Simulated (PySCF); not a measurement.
Gas-phase reaction: H3SiOH + SiO = 2 H2SiO

Computed with PySCF and rigid-rotor harmonic-oscillator thermochemistry at 1 bar. † marks an energy on the PBE0/def2-TZVP geometry and frequencies. MP2 and CCSD(T) freeze the core. All species are closed-shell singlets. H3SiOH, H2SiO: computed as isolated molecules; such fragments, hydroxides, amides, oligomers or adducts are transient or little studied in the gas. MP2 isn't extrapolated to the basis-set limit. CCSD(T) isn't extrapolated to the basis-set limit. Warning, large T1 diagnostic: H2SiO, SiO (CCSD(T)/def2-SVP†).

PBE/def2-TZVP† gives ΔH°(298 K) = 157 kJ.

Q: What do CCSD(T)/def2-SVP†, HF/def2-TZVP†, MP2/def2-TZVPP† give?

A: CCSD(T)/def2-SVP†: 196 kJ; HF/def2-TZVP†: 196 kJ; MP2/def2-TZVPP†: 172 kJ. For scale, ΔH°(298 K) is 157 kJ at this level, 185 kJ at ωB97M-V/def2-TZVP†, and runs from -122 to 201 kJ over the 20 levels computed.
